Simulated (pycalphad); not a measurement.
An equivalent pycalphad script:

```python
from pycalphad import Database, equilibrium, calculate, variables as v
import numpy as np
db = Database('COST507.tdb')
comps = ['CU', 'NI', 'VA']
phases = ['FCC_A1', 'LIQUID']
eq = equilibrium(db, comps, phases, {v.X('NI'): 0.0178, v.T: np.arange(1950, 499, -75), v.P: 101325, v.N: 1}, output=['HM', 'SM'])
```

All values are pycalphad results on the COST 507 light-alloy database (1999) (1 atm), not direct measurements. The database dates from 1999; later assessments differ in places, in temperatures and in the compounds included. Phase fractions are per mole of atoms. Kinetics are ignored, which matters at the lower temperatures.

Results at three of the temperatures:

```
T = 1275.00 K, P = 101325 Pa, N = 1 mol of atoms
G = -65973 J/mol, H = 27016 J/mol, S = 72.93 J/(mol K)  (SER reference)
chemical potentials (J/mol): Cu -65435, Ni -95660
phase             fraction      x(Cu)      x(Ni)
FCC_A1              1.0000     0.9822     0.0178
```

```
T = 1125.00 K, P = 101325 Pa, N = 1 mol of atoms
G = -55304 J/mol, H = 22610 J/mol, S = 69.26 J/(mol K)  (SER reference)
chemical potentials (J/mol): Cu -54849, Ni -80389
phase             fraction      x(Cu)      x(Ni)
FCC_A1              1.0000     0.9822     0.0178
```

```
T = 600.00 K, P = 101325 Pa, N = 1 mol of atoms
G = -23128 J/mol, H = 7915 J/mol, S = 51.74 J/(mol K)  (SER reference)
chemical potentials (J/mol): Cu -22955, Ni -32663
phase             fraction      x(Cu)      x(Ni)
FCC_A1              1.0000     0.9822     0.0178
```

Changes of the phase set, refined by bisection:

```csv
T (K),phases above,phases below
1368.6,LIQUID,FCC_A1 + LIQUID
1364.9,FCC_A1 + LIQUID,FCC_A1
```

FCC_A1 is fcc.
